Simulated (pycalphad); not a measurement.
Source of the numbers: pycalphad with the COST 507 light-alloy database (1999); pressure 1 atm. No gas phase is included, though pure Al would boil below 3050 K. These are 1990s assessments: newer ones move some temperatures and phases. Diffusion is slow at the low end, where real alloys seldom reach equilibrium.

Molar enthalpy of Ta-24.8Al (at.%) in equilibrium (SER reference):

```
T (K)  H (kJ/mol)        phases
-----  ----------  ------------
3050        95.14        liquid
2900        89.28        liquid
2825        86.37        liquid
2750        83.47        liquid
2600        73.34  liquid + bcc
2450        64.48  liquid + bcc
2300        56.23  liquid + bcc
2225        36.89   SIGMA + bcc
2150        34.35   SIGMA + bcc
2000        29.40   SIGMA + bcc
1850        24.59   SIGMA + bcc
1700        19.88   SIGMA + bcc
1550        15.26   SIGMA + bcc
1400        10.70   SIGMA + bcc
1250         6.20   SIGMA + bcc
1100         1.75   SIGMA + bcc
950         -2.65   SIGMA + bcc
800         -6.99   SIGMA + bcc
650        -11.15   SIGMA + bcc
500        -15.17   SIGMA + bcc
```

Cooling from 2750 K to 2225 K, across the freezing range, releases 46.6 kJ/mol, or 326 J/g. The slope is 39 J/(mol K) in the liquid and 34 J/(mol K) just below the solidus, where it includes any heat of precipitation. Liquidus 2735 K, solidus 2270 K. Changes were sought between steps of 75 K, so a narrower field can be missed.

Database names, with the compositions (at.%) that they take in these runs: SIGMA: Ta 72 Al 27.
